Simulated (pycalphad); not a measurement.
Computed with pycalphad from the COST 507 light-alloy database (1999), at 1 atm. These are 1990s assessments: newer ones move some temperatures and phases. The system is extrapolated from its subsystems; higher-order compounds may be missing. Diffusion is slow at the low end, where real alloys seldom reach equilibrium.

How does the equilibrium phase assembly of Al-1.22Cu-0.57Li-0.66Mg (at.%) change on cooling from 827 °C to 77 °C?


```json
[
 {"T (°C)": "650.2", "phases above": "liquid", "phases below": "fcc + liquid"},
 {"T (°C)": "579.4", "phases above": "fcc + liquid", "phases below": "fcc"},
 {"T (°C)": "457.0", "phases above": "fcc", "phases below": "ALCU_THETA + fcc"},
 {"T (°C)": "360.8", "phases above": "ALCU_THETA + fcc", "phases below": "ALCULI_TB + ALCU_THETA + fcc"},
 {"T (°C)": "314.8", "phases above": "ALCULI_TB + ALCU_THETA + fcc", "phases below": "ALCULI_TB + fcc"},
 {"T (°C)": "307.0", "phases above": "ALCULI_TB + fcc", "phases below": "ALCULI_TB + fcc + SPHASE"},
 {"T (°C)": "193.5", "phases above": "ALCULI_TB + fcc + SPHASE", "phases below": "ALCULI_T1 + ALCULI_TB + fcc + SPHASE"}
]
```
Changes were sought between steps of 25 K, so a narrower field can be missed.

Database names, with the compositions (at.%) that they take in these runs: ALCU_THETA: Al 67 Cu 33; ALCULI_TB: Al 60 Cu 32 Li 8; SPHASE: Al 50 Cu 25 Mg 25; ALCULI_T1: Al 50 Cu 25 Li 25.
